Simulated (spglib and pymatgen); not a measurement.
# Co₂Mo₄C in Fd-3m

Space group Fd-3m, origin choice 1 (No. 227); a = 11.299 Å, b = 11.299 Å, c = 11.299 Å, α = 90.00°, β = 90.00°, γ = 90.00°

```tsv
atom	site	symmetry	x	y	z
Co	32e	.3m	0.4188	0.4188	0.4188
Mo	16d	.-3m	0.6250	0.6250	0.6250
Mo	48f	2.mm	0.0000	0.0000	0.1878
C	16c	.-3m	0.1250	0.1250	0.1250
```

Question: Describe the stacking of atomic layers parallel to (110) and the surface mesh of an ideal cut.

Answer: Surface mesh 7.989 Å × 11.299 Å, angle 90.0°, area 90.27 Å². The stacking repeats (up to a lateral shift) every 3.995 Å. Layers (atoms within 0.1 Å grouped), per mesh:

| layer | height (Å) | atoms | gap to next (Å) |
|---|---|---|---|
| 1 | 0.00 | Co2 | 0.20 |
| 2 | 0.20 | Mo4 | 0.50 |
| 3 | 0.70 | C2 Mo2 | 0.50 |
| 4 | 1.20 | Mo4 | 0.20 |
| 5 | 1.40 | Co2 | 1.30 |
| 6 | 2.70 | Mo6 C2 Co4 | 1.30 |

The structure is the DFT-relaxed one (GGA, GGA+U or r2SCAN) of Materials Project entry mp-505574. Worked out with spglib and pymatgen to 0.01 Å.
